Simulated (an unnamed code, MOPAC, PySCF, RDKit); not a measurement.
Complex: FH2Sb (SMILES [F][SbH2]) (first 4 atoms) with FH2Sb (SMILES [F][SbH2]); geometry from B3LYP-D3(BJ)/def2-TZVP, rigid monomers moved along the line of their centres of mass till F1···Sb6 is 2.63 Å.
(charge 0, multiplicity 1):
```xyz
8

F      1.0039    -0.0292     0.9128
Sb    -0.7070    -0.0093    -0.0477
H     -1.1484    -1.5950     0.4409
H      0.0398    -0.6568    -1.4681
F     -1.0748     0.1405     2.5527
Sb     0.6015    -0.2241     3.5050
H      0.7215    -1.8414     2.9410
H     -0.2657    -0.7759     4.8971
```

Counterpoise-corrected where a basis set is named; no monomer relaxation. RDKit's UFF carries no charges.

Frozen-core correlation. Filled d and f shells under p-block atoms count as core. CBS: X⁻³ extrapolation of the correlation energy, Hartree–Fock from the larger set. The state reached by PM7 isn't checked; PM7 holds dispersion and hydrogen-bond terms.

Codes used: unnamed code; MOPAC for PM7 (differences of heats of formation); PySCF for the dispersion terms; RDKit for the force fields. Each number belongs to the level named beside it. In def2 rows elements past Kr take small-core potentials, without spin–orbit coupling.

| level | interaction energy (kJ/mol) |
|---|---|
| UFF | 101.3 |
| PM7 | 16.4 |
| HF/def2-TZVPPD | -6.7 |
| r2SCAN/def2-TZVPPD | -25.0 |
| r2SCAN-D4/def2-TZVPPD | -27.5 |
| B3LYP-D3(BJ)/def2-TZVPPD | -26.1 |
| PBE0/def2-TZVPPD | -17.4 |
| PBE0-D4/def2-TZVPPD | -26.7 |
| MP2/CBS(def2-SVPD, def2-TZVPPD) | [?] |

**Question.** Some entries are withheld; supply them.

**Answer.** 
- MP2/CBS(def2-SVPD, def2-TZVPPD), interaction energy (kJ/mol): -21.3
